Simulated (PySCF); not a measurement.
A structure optimised at PBE-D3(BJ)/def2-SVP, used in a PySCF frequency run:

```xyz
7

Mo     0.0000     0.0000     0.1256
N      0.0000     0.0000     1.8216
H      0.0000     0.0000     2.8478
F      1.8192     0.0000    -0.2998
F     -1.8192     0.0000    -0.2998
Cl     0.0000     2.2410    -0.4552
Cl     0.0000    -2.2410    -0.4552
```
Charge 0, spin multiplicity 1.

### Question
Write its SMILES, formula and point group.

### Answer
[NH]=[Mo]([F])([F])([Cl])[Cl], Cl2F2HMoN, C2v

### Question
What are its rotational constants (standard atomic weights)?

### Answer
2.5273, 1.1745, 1.0489 GHz
